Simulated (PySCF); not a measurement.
A structure optimised at PBE-D3(BJ)/def2-SVP, used in a PySCF frequency run:

```
Si
H 1 1.4983
H 1 1.4983 2 111.64
I 1 2.4597 2 108.23 3 -119.00
I 1 2.4597 2 108.23 3 119.00
```
Charge 0, spin multiplicity 1.

Write its SMILES, formula and point group.

I[SiH2]I, H2I2Si, C2v

What are its rotational constants (standard atomic weights)?

8.5477, 0.47551, 0.45296 GHz
